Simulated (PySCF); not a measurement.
These are PBE-D3(BJ)/def2-TZVP // r2SCAN-D4/def2-SVP in PySCF 2.14.0 values and carry that method's errors. Gas-phase values, no solvent. One relaxed conformer stands for a flexible species; it need not be the lowest. 

Reference species: [Cd(OCH3)(Cl)] (neutral, multiplicity 1).

```json
{
  "charge on the central atom (Mulliken)": "0.74 e",
  "mean_distance_from_the_central_atom_to_its_bonded_neighbours": "2.123 Å",
  "LUMO": "-2.77 eV",
  "coordination_number": "2"
}
```

Changed species: [Cd(OCH3)(F)] (Y = F; the reference has Y = Cl).

### Question
Predict the effect on the charge on the central atom (Mulliken), mean distance from the central atom to its bonded neighbours, LUMO and coordination number.

### Answer
the charge on the central atom (Mulliken) goes up by 0.11 e, to 0.85 e; the mean distance from the central atom to its bonded neighbours falls by 0.181 Å, to 1.942 Å; the LUMO decreases by 0.04 eV, to -2.81 eV; the coordination number stays essentially unchanged.
